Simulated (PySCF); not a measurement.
Computed IR spectrum (relative IR intensity) of a molecule C₃H₆BFO₂. Geometry optimised at PBE-D3(BJ)/def2-SVP. The values are those of a single conformer. Computed with PBE-D3(BJ)/def2-SVP (PySCF 2.14.0). No scaling factor is applied to the harmonic values.

ν (cm⁻¹): 163 (vw), 293 (w), 431 (w), 520 (s), 613 (w), 622 (m), 663 (m), 853 (w), 921 (w), 958 (vw), 978 (s), 1015 (m), 1025 (vw), 1179 (m), 1245 (m), 1361 (vw), 1395 (vs), 1438 (s), 1456 (vs), 3066 (vw), 3690 (m), 3731 (m) (against the strongest line: vs over 80 %, s over 45 %, m over 15 %, w over 4 %, vw less)

Q: Identify the compound among the candidates.
A) CB(F)OCC=O
B) OB(F)[C@@H]1CCO1
C) OB(O)C1(F)CC1
D) COCB(F)C=O

A: C, OB(O)C1(F)CC1
